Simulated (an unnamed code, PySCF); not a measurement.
Dissociation curve of CH, doublet.

Levels of theory: UHF/STO-3G = unrestricted Hartree-Fock/STO-3G run with PySCF; ROCCSD(T) = CCSD(T) on ROHF/aug-cc-pVTZ, frozen core run with the unnamed code; NEVPT4(SD) = FIC NEVPT4(SD) on CASSCF(5,5)/aug-cc-pVTZ, frozen core in the unnamed code.

Energies are in mEh, each relative to the lowest point of its own curve near equilibrium.

| R / Å | UHF/STO-3G | ROCCSD(T) | NEVPT4(SD) |
|---|---|---|---|
| 0.90 | 55.5 | 40.2 | 40.2 |
| 0.94 | 35.2 | 24.6 | 24.7 |
| 1.00 | 14.9 | 9.7 | 9.7 |
| 1.05 | 5.3 | 3.0 | 3.0 |
| 1.07 | 2.9 | 1.5 | 1.5 |
| 1.13 | 0.0 | 0.0 | 0.0 |
| 1.16 | 0.5 | 0.7 | 0.6 |
| 1.20 | 2.9 | 2.6 | 2.6 |
| 1.24 | 6.9 | 5.6 | 5.5 |
| 1.28 | 12.3 | 9.4 | 9.3 |
| 1.37 | 28.0 | 19.8 | 19.5 |
| 1.53 | 60.8 | 41.0 | 40.5 |
| 1.71 | 84.9 | 64.4 | 63.6 |
| 1.87 | 95.6 | 82.5 | 81.4 |
| 1.99 | 100.2 | 93.9 | 92.5 |
| 2.21 | 104.7 | 109.6 | 107.9 |
| 2.49 | 107.1 | — | 119.4 |
| 2.80 | 108.1 | — | 125.2 |
| 3.03 | 108.4 | — | 127.2 |
| 3.37 | 108.7 | — | 128.5 |
| 3.95 | 108.7 | — | 129.2 |
| 4.58 | 108.8 | — | 129.3 |

At the longest distance, 4.58 Å, NEVPT4(SD) lies highest above its minimum (129.3 mEh) and UHF/STO-3G lowest (108.8 mEh).

Dashes: no converged value, or the column stops at the first point that the program doubted or that broke a chosen test of continuity, which isn't proof of a fault.

The unrestricted determinant behind UHF/STO-3G is spin-contaminated at 0.90 to 4.58 Å (<S²> up to 1.7, against 0.75 for a pure doublet). The T1 diagnostic of CCSD on the restricted reference of ROCCSD(T) exceeds 0.045 at 1.99 to 2.21 Å.
